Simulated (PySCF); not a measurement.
Gas-phase reaction: i-Si4H10 → 2 SiH + 2 SiH4

Energies from PySCF, thermal terms from the rigid-rotor harmonic-oscillator model, ideal gas at 1 bar. † marks an energy on the PBE0/def2-TZVP geometry and frequencies; other levels use their own. MP2 freezes the core. 6-31G* has spherical d functions here. Open shells (unrestricted): SiH (multiplicity 2); the rest are closed-shell singlets. Spin-orbit splitting is ignored; it lowers the true energy and changes the entropy of SiH. B3LYP is the form with VWN-RPA correlation. MP2 isn't extrapolated to the basis-set limit.

```
level               ΔH°(298 K), kJ
------------------  --------------
B3LYP/6-31G*                   606
B3LYP/def2-TZVP†               605
BLYP/def2-TZVP†         (withheld)
M06-2X/def2-TZVP†       (withheld)
MP2/def2-SVP†                  638
MP2/def2-TZVPP†         (withheld)
PBE0/def2-SVP†                 683
LDA/def2-TZVP†                 784
ωB97M-V/def2-TZVP†      (withheld)
```

Q: Complete the blanks.

A: 
- BLYP/def2-TZVP†, ΔH°(298 K), kJ: 579
- M06-2X/def2-TZVP†, ΔH°(298 K), kJ: 648
- MP2/def2-TZVPP†, ΔH°(298 K), kJ: 673
- ωB97M-V/def2-TZVP†, ΔH°(298 K), kJ: 653
